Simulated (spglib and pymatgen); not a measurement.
CaTcO3 in Pnma

Space group Pnma (No. 62); a = 5.594 Å, b = 7.745 Å, c = 5.420 Å, α = β = γ = 90.00°

```
atom  site  symmetry       x       y       z
----  ----  --------  ------  ------  ------
Ca      4c       .m.  0.4439  0.2500  0.0139
Tc      4a        -1  0.0000  0.0000  0.0000
O       4c       .m.  0.0320  0.2500  0.9026
O       8d         1  0.2019  0.0504  0.3015
```

Decompose the zone-centre vibrations into irreducible representations and say which are IR or Raman active.

Point group mmm, 20 atoms in the primitive cell, 60 modes. Γ = 7Ag + 5B1g + 7B2g + 5B3g + 8Au + 10B1u + 8B2u + 10B3u. Acoustic: B1u + B2u + B3u. IR active: 9B1u + 7B2u + 9B3u. Raman active: 7Ag + 5B1g + 7B2g + 5B3g. Silent: 8Au. (Labels as in phonopy's character tables, standard setting.)

State what symmetry allows for the dielectric, piezoelectric and elastic tensors.


| Item | Value |
|---|---|
| Point group | mmm |
| Centre of inversion | yes |
| Chiral (Sohncke) group | no |
| Spontaneous polarisation | forbidden |
| Dielectric tensor | 3 independent; non-zero ε11, ε22, ε33 |
| Piezoelectric tensor | all zero |
| Elastic tensor | 9 independent; non-zero C11, C12, C13, C22, C23, C33, C44, C55, C66 |

(Cartesian frame: a along x, b in the xy plane; Voigt indices.)

Structure: Materials Project mp-1188853, relaxed with DFT. By spglib and pymatgen, symprec 0.01 Å.
